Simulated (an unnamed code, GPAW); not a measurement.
# STM contrast on Sc/Cu(110)

Wanted: filled- and empty-state images of Sc/Cu(110), with its work function.

Calculated with GPAW 26.7.0 and the unnamed code; GPAW, PAW setups; slab in vacuum, in the first sound run; inputs show where later runs differ.

This is a report of a sequence of runs, with most program output left out.

**1. The starting structure**

The cell holds 6 atoms: 5 Cu and 1 Sc. Its edges and angles: a = 3.610 Å, b = 2.553 Å, c = 23.712 Å, α = 90.0°, β = 90.0°, γ = 90.0°. Vacuum lies along c.

Coordinates:

```cif
data_structure
_symmetry_space_group_name_H-M 'P 1'
_symmetry_Int_Tables_number 1
_cell_length_a 3.6100
_cell_length_b 2.5527
_cell_length_c 23.7125
_cell_angle_alpha 90.000
_cell_angle_beta 90.000
_cell_angle_gamma 90.000
_cell_volume 218.51
loop_
_atom_site_label
_atom_site_type_symbol
_atom_site_fract_x
_atom_site_fract_y
_atom_site_fract_z
_atom_site_occupancy
Cu1 Cu 0.00000 0.00000 0.33738 1
Cu2 Cu 0.50000 0.50000 0.39120 1
Cu3 Cu 0.00000 0.00000 0.44503 1
Cu4 Cu 0.50000 0.50000 0.49885 1
Cu5 Cu 0.00000 0.00000 0.55268 1
Sc6 Sc 0.50000 0.00000 0.66262 1
```

**2. Relaxing the atoms**

The atoms are relaxed first, since the surface dipole, and with it the work function, follows the positions of the outer layers. The lowest 3 atoms are held at bulk positions and keep their forces.

run.py reads:

```python
import json
import numpy as np
from ase import Atoms
from ase.constraints import FixAtoms
from ase.optimize import BFGS
from gpaw import GPAW, PW

slab = Atoms(
    ['Cu', 'Cu', 'Cu', 'Cu', 'Cu', 'Sc'],
    positions=[
        [0.00000, 0.00000, 8.00000],
        [1.80500, 1.27633, 9.27633],
        [0.00000, 0.00000, 10.55266],
        [1.80500, 1.27633, 11.82898],
        [0.00000, 0.00000, 13.10531],
        [1.80500, 0.00000, 15.71246]],
    cell=[[3.61, 0.0, 0.0], [0.0, 2.55266, 0.0], [0.0, 0.0, 23.71246]],
    pbc=[True, True, False])

slab.calc = GPAW(mode=PW(400), xc='PBE', kpts={'size': (9, 12, 1), 'gamma': True},
                 occupations={'name': 'fermi-dirac', 'width': 0.1}, nbands='160%',
                 convergence={'density': 0.0001}, maxiter=200,
                 poissonsolver={'dipolelayer': 'xy'},
                 symmetry={'tolerance': 1e-3, 'extra_ids': [1, 1, 1, 0, 0, 0]}, txt='slab.txt')
result = {}
slab.set_constraint(FixAtoms([0, 1, 2]))
path = []
opt = BFGS(slab, maxstep=0.2)
opt.attach(lambda: path.append((slab.get_potential_energy(), slab.positions.tolist(), slab.get_forces().tolist())))
result['relaxed'] = bool(opt.run(fmax=0.05, steps=30))
result['path'] = path
energy = slab.get_potential_energy()
fermi = slab.calc.get_fermi_level()
v = slab.calc.get_electrostatic_potential().mean((0, 1)) - fermi
n = slab.calc.get_pseudo_density().mean((0, 1))
L = slab.cell[2, 2]
z = np.arange(len(v)) * L / len(v)
low, high = slab.positions[:, 2].min(), slab.positions[:, 2].max()
below, above = np.interp([low - 5.8, high + 5.8], z, v)
slopes = [np.interp(x, z, np.gradient(v, z)) for x in (low - 5.8, high + 5.8)]
eps = np.array([[slab.calc.get_eigenvalues(k, s) for k in range(len(slab.calc.get_ibz_k_points()))]
                for s in range(slab.calc.get_number_of_spins())]) - fermi
top, bottom = eps[eps < 0].max(), eps[eps > 0].min()
dipole = slab.get_dipole_moment()[2]
print(f'energy {energy:.4f} eV, Fermi level {fermi:.4f} eV, dipole {dipole:.5f} e A')
print(f'potential 5.8 A off the faces, from the Fermi level: lower {below:.4f} eV, upper {above:.4f} eV')
print(f'slope of the potential there: lower {slopes[0]:.5f}, upper {slopes[1]:.5f} eV/A')
print(f'nearest levels on the mesh: {top:.4f} and {bottom:.4f} eV')
print('magnetic moment', round(slab.get_magnetic_moment(), 3))
result.update(energy=energy, fermi=fermi, dipole=dipole, below=below, above=above, slopes=slopes, edges=[top, bottom],
              z=z.tolist(), v=v.tolist(), n=n.tolist(), positions=slab.positions.tolist(),
              forces=slab.get_forces(apply_constraint=False).tolist(), moments=slab.get_magnetic_moments().tolist())
json.dump(result, open('result.json', 'w'))
```

Launch:

```bash
OMP_NUM_THREADS=1 OPENBLAS_NUM_THREADS=1 python run.py
```

Wall time 34 min (1 thread of Intel Xeon Platinum 8375C at 2.90GHz (Ice Lake), shared host); peak memory 0.33 GiB.

Step by step:

```csv
step,energy less that of the first step (eV),largest force (eV/Å)
1,0.0000,0.8599
2,-0.0188,0.8627
3,-0.2638,0.6742
4,-0.3278,0.6169
5,-0.3391,0.3004
6,-0.3424,0.3261
7,-0.3652,0.4665
8,-0.3808,0.3583
9,-0.3977,0.4042
10,-0.4002,0.3651
11,-0.4132,0.1793
12,-0.4234,0.1433
13,-0.4302,0.0587
14,-0.4311,0.0124
```

The atoms that moved most (Å):

```csv
atom,dx,dy,dz,length
Sc6,0.000,0.000,-0.690,0.690
Cu4,0.000,0.000,0.069,0.069
Cu5,0.000,0.000,0.013,0.013
```

Final coordinates:

```
Cu Sc
1.0
     3.61000    0.00000    0.00000
     0.00000    2.55266    0.00000
     0.00000    0.00000   23.71246
Cu Sc
5 1
Cartesian
  0.0000 0.0000 8.0000
  1.8050 1.2763 9.2763
  0.0000 0.0000 10.5527
  1.8050 1.2763 11.8976
  0.0000 0.0000 13.1179
  1.8050 0.0000 15.0222
```

This step gave:

```
dipole along the normal                    : 0.03303 e·Å
levels nearest the Fermi level on the mesh : -0.001909, 0.007199 eV from the Fermi level
upper work function                        : 3.701 eV
lower work function                        : 4.358 eV
```

The electrostatic potential energy of an electron (without an applied field's), less the Fermi level, planar mean oscillates, so the rows of the table below give means over windows of 1.27 Å about each position, cut where the curve ends. Its maxima inside the range that stand out by 2 % of the span (Å: eV): 8.7: -5.08, 10.0: -5.29, 11.2: -4.37, 12.5: -6.03, 14.0: -1.61. Its minima: 8.0: -10.5, 9.3: -11.1, 10.6: -11.0, 11.9: -11.1, 13.1: -11.0, 15.0: -15.0.

The electrostatic potential energy of an electron (without an applied field's), less the Fermi level, planar mean by z; means over each step:

z (Å), electrostatic potential energy of an electron (without an applied field's), less the Fermi level, planar mean (eV) and a bar from the least value:
```
     0.64        4.3 ##############################
     1.91        4.4 ##############################
     3.17        4.4 ##############################
     4.45        4.4 ##############################
     5.71        4.2 ##############################
     6.98        1.5 #######################
     8.26       -7.5 ###
     9.53       -8.1 #
    10.79       -7.7 ##
    12.06       -8.4 #
    13.33       -6.9 ####
    14.61       -8.7 
    15.88       -3.5 ############
    17.15        3.0 ###########################
    18.42        3.6 ############################
    19.69        3.7 ############################
    20.96        3.7 ############################
    22.23        3.7 ############################
    23.50        3.7 #############################
```

Table of pseudo valence density, planar mean by z:

z (Å), pseudo valence density, planar mean (e/Å³) and a bar from the least value:
```
     0.00       0.00 
     0.64       0.00 
     1.27       0.00 
     1.91       0.00 
     2.54       0.00 
     3.18       0.00 
     3.81       0.00 
     4.45       0.00 
     5.08       0.00 
     5.72       0.00 
     6.35       0.01 
     6.99       0.07 ##
     7.62       0.61 ##############
     8.26       1.02 ########################
     8.89       0.70 ################
     9.53       1.05 ########################
    10.16       0.69 ################
    10.80       1.06 ########################
    11.43       0.54 #############
    12.07       1.30 ##############################
    12.70       0.66 ###############
    13.34       1.11 ##########################
    13.97       0.22 #####
    14.61       0.59 ##############
    15.24       0.98 #######################
    15.88       0.13 ###
    16.51       0.03 #
    17.15       0.01 
    17.78       0.00 
    18.42       0.00 
    19.05       0.00 
    19.69       0.00 
    20.32       0.00 
    20.96       0.00 
    21.60       0.00 
    22.23       0.00 
    22.87       0.00 
    23.50       0.00
```

The relaxation lowered the energy of the cell by 0.431 eV (energies extrapolated to zero smearing; the optimiser's log prints free energies). The largest force left on a free atom is 0.012 eV/Å.

**3. Plane waves, PBE**

With the geometry fixed, the planar mean of the potential gives the vacuum level on each side.

run.py: that of step 2 with these lines changed.

```diff
@@ -3,4 +3,3 @@
 from ase import Atoms
-from ase.constraints import FixAtoms
-from ase.optimize import BFGS
+from ase.dft.stm import STM
 from gpaw import GPAW, PW
@@ -13,5 +12,5 @@
         [0.00000, 0.00000, 10.55266],
-        [1.80500, 1.27633, 11.82898],
-        [0.00000, 0.00000, 13.10531],
-        [1.80500, 0.00000, 15.71246]],
+        [1.80500, 1.27633, 11.89764],
+        [-0.00000, 0.00000, 13.11788],
+        [1.80500, 0.00000, 15.02224]],
     cell=[[3.61, 0.0, 0.0], [0.0, 2.55266, 0.0], [0.0, 0.0, 23.71246]],
@@ -21,12 +20,6 @@
                  occupations={'name': 'fermi-dirac', 'width': 0.1}, nbands='160%',
-                 convergence={'density': 0.0001}, maxiter=200,
+                 convergence={'density': 1e-05}, maxiter=200,
                  poissonsolver={'dipolelayer': 'xy'},
-                 symmetry={'tolerance': 1e-3, 'extra_ids': [1, 1, 1, 0, 0, 0]}, txt='slab.txt')
+                 symmetry={'tolerance': 1e-3}, txt='slab.txt')
 result = {}
-slab.set_constraint(FixAtoms([0, 1, 2]))
-path = []
-opt = BFGS(slab, maxstep=0.2)
-opt.attach(lambda: path.append((slab.get_potential_energy(), slab.positions.tolist(), slab.get_forces().tolist())))
-result['relaxed'] = bool(opt.run(fmax=0.05, steps=30))
-result['path'] = path
 energy = slab.get_potential_energy()
@@ -52,2 +45,16 @@
               forces=slab.get_forces(apply_constraint=False).tolist(), moments=slab.get_magnetic_moments().tolist())
+
+# Images need the states of the whole zone, up to time reversal
+slab.calc = slab.calc.fixed_density(symmetry={'point_group': False}, txt='states.txt', nbands='250%',
+                                    convergence={'bands': 'CBM+1.3'})
+stm = STM(slab)
+result['stm'] = []
+for bias in [-1.0, 1.0]:
+    height = high + 3.0
+    current = stm.get_averaged_current(bias, height)
+    x, y, h = stm.scan(bias, current)
+    i, f = divmod(height / L * stm.ldos.shape[2], 1)
+    I = abs((1 - f) * stm.ldos[:, :, int(i)] + f * stm.ldos[:, :, int(i) + 1])
+    print(f'bias {bias} V: mean current at 3.0 A {current:.4e}, corrugation {np.ptp(h):.4f} A')
+    result['stm'].append(dict(bias=bias, current=current, h=(h - high).tolist(), I=I.tolist()))
 json.dump(result, open('result.json', 'w'))
```

It took 7.1 min on 1 thread; peak memory 0.72 GiB.

Numbers from this step:

* dipole along the normal: 0.03348 e·Å
* levels nearest the Fermi level on the mesh: -0.002012, 0.007212 eV from the Fermi level
* upper work function: 3.700 eV
* lower work function: 4.357 eV
* corrugation -1: 0.1032 Å
* corrugation 1: 0.03033 Å

The electrostatic potential energy of an electron (without an applied field's), less the Fermi level, planar mean oscillates, so the rows of the table below give means over windows of 1.27 Å about each position, cut where the curve ends. Its maxima inside the range that stand out by 2 % of the span (Å: eV): 8.7: -5.08, 10.0: -5.29, 11.2: -4.37, 12.5: -6.03, 14.0: -1.61. Its minima: 8.0: -10.5, 9.3: -11.1, 10.6: -11.0, 11.9: -11.1, 13.1: -11.0, 15.0: -15.0.

The electrostatic potential energy of an electron (without an applied field's), less the Fermi level, planar mean by z; means over each step:

```
z (Å)  electrostatic potential energy of an electron (without an applied field's), less the Fermi level, planar mean (eV)
 0.64                                                                                                                4.31
 1.91                                                                                                                4.36
 3.17                                                                                                                4.36
 4.45                                                                                                                4.35
 5.71                                                                                                                4.24
 6.98                                                                                                                1.46
 8.26                                                                                                               -7.52
 9.53                                                                                                               -8.10
10.79                                                                                                               -7.71
12.06                                                                                                               -8.37
13.33                                                                                                               -6.94
14.61                                                                                                               -8.74
15.88                                                                                                               -3.54
17.15                                                                                                                3.00
18.42                                                                                                                3.65
19.69                                                                                                                3.70
20.96                                                                                                                3.70
22.23                                                                                                                3.70
23.50                                                                                                                3.74
```

The pseudo valence density, planar mean oscillates, so the rows of the table below give means over windows of 1.27 Å about each position, cut where the curve ends. Its maxima inside the range that stand out by 2 % of the span (Å: e/Å³): 8.0: 1.51, 9.3: 1.55, 10.6: 1.55, 11.9: 1.55, 13.1: 1.55, 15.0: 1.24. Its minima: 8.7: 0.465, 10.0: 0.461, 11.2: 0.415, 12.5: 0.499, 14.2: 0.216.

Table of pseudo valence density, planar mean by z; means over each step:

```
z (Å)  pseudo valence density, planar mean (e/Å³)
 3.17                                      8.1e-6
 4.45                                      1.8e-4
 5.71                                     0.00411
 6.98                                       0.140
 8.26                                       0.909
 9.53                                       0.934
10.79                                       0.910
12.06                                       0.950
13.33                                       0.854
14.61                                       0.661
15.88                                       0.262
17.15                                      0.0141
18.42                                     0.00127
19.69                                      8.8e-5
```

Tip height over the top atom over a1 and a2. Sample bias -1 V, constant current at the mean current 3.0 Å over the top atom.

Ten even steps from '0' (2.95 Å) to '9' (3.05 Å):
```
222111100000111122
333222222222222233
444445555555554444
666667777777776666
677788899999888777
777888999999988877
677788899999888777
666667777777776666
444445555555554444
333222222222222233
222111100000111122
111111000000011111
```
Columns: a1 from 0 to 0.944; rows upwards: a2 from 0 to 0.917.

Local density of states summed over the bias window over a1 and a2. Sample bias -1 V, constant height 3.0 Å over the top atom.

Ten even steps from '_' (6.54 × 1e-4 arbitrary) to '@' (7.96 × 1e-4 arbitrary):
```
::::::........__________........::::
----------::::::::::::::::::--------
================++++++==============
++++++******##############******++++
****######%%%%@@@@@@@@@@%%%%######**
######%%%%%%@@@@@@@@@@@@@@%%%%%%####
****######%%%%@@@@@@@@@@%%%%######**
++++++******##############******++++
================++++++==============
----------::::::::::::::::::--------
::::::........__________........::::
............______________..........
```
Columns: a1 from 0 to 0.944; rows upwards: a2 from 0 to 0.917.

Tip height over the top atom over a1 and a2. Sample bias 1 V, constant current at the mean current 3.0 Å over the top atom.

Values in Å, 12 rows by 16 columns, each cell a mean:
```
2.994 2.993 2.993 2.993 2.993 2.992 2.992 2.992 2.993 2.992 2.992 2.992 2.994 2.993 2.993 2.993
2.996 2.995 2.994 2.994 2.995 2.995 2.995 2.996 2.997 2.996 2.995 2.995 2.995 2.994 2.994 2.995
2.995 2.995 2.996 2.998 3.000 3.001 3.003 3.004 3.005 3.004 3.003 3.001 2.999 2.998 2.995 2.995
2.993 2.995 2.998 3.001 3.005 3.008 3.011 3.013 3.013 3.013 3.010 3.008 3.004 3.001 2.998 2.994
2.991 2.994 3.000 3.005 3.009 3.013 3.016 3.019 3.019 3.019 3.016 3.012 3.008 3.004 2.999 2.994
2.990 2.994 3.001 3.006 3.010 3.014 3.018 3.020 3.020 3.020 3.018 3.013 3.009 3.005 3.000 2.994
2.991 2.994 3.000 3.005 3.009 3.013 3.016 3.019 3.019 3.019 3.016 3.012 3.008 3.004 2.999 2.994
2.993 2.995 2.998 3.001 3.005 3.008 3.011 3.013 3.013 3.013 3.010 3.008 3.004 3.001 2.998 2.994
2.995 2.995 2.996 2.998 3.000 3.001 3.003 3.004 3.005 3.004 3.003 3.001 2.999 2.998 2.995 2.995
2.996 2.995 2.994 2.994 2.995 2.995 2.995 2.996 2.997 2.996 2.995 2.995 2.995 2.994 2.994 2.995
2.994 2.993 2.993 2.993 2.993 2.992 2.992 2.992 2.993 2.992 2.992 2.992 2.994 2.993 2.993 2.993
2.993 2.992 2.993 2.994 2.993 2.992 2.990 2.991 2.991 2.991 2.990 2.992 2.994 2.994 2.992 2.992
```
Columns: a1 from 0 to 0.944; rows upwards: a2 from 0 to 0.917.

Local density of states summed over the bias window over a1 and a2. Sample bias 1 V, constant height 3.0 Å over the top atom.

Ten even steps from '0' (1.72 × 1e-3 arbitrary) to '9' (1.80 × 1e-3 arbitrary):
```
100010000000001000
110111111211111101
111123334443332111
011344567776544311
002456789998765420
002456899999865420
002456789998765420
011344567776544311
111123334443332111
110111111211111101
100010000000001000
000010000000001000
```
Columns: a1 from 0 to 0.944; rows upwards: a2 from 0 to 0.917.

Force by atom:

```
atom  x (eV/Å)  y (eV/Å)  z (eV/Å)   size
 Cu1     0.000     0.000     0.245  0.245
 Cu2     0.000     0.000    -0.284  0.284
 Cu3     0.000     0.000     0.027  0.027
 Cu4     0.000     0.000     0.013  0.013
 Cu5     0.000     0.000    -0.007  0.007
 Sc6     0.000     0.000     0.004  0.004
```

The potential is flat to 6.0e-4 eV/Å where it is read, so the vacuum is wide enough.

(Part 1 of 2 ends here.)

[Logs are printed without paths, hosts, clocks, repeated set-up lines and the standing remarks that a program may print on its own settings, such as how far it seeks lower states.]

[Hosts, paths, dates, database ids (printed as entryN), source tags and the programs' standing remarks are cut or masked in the printed files.]
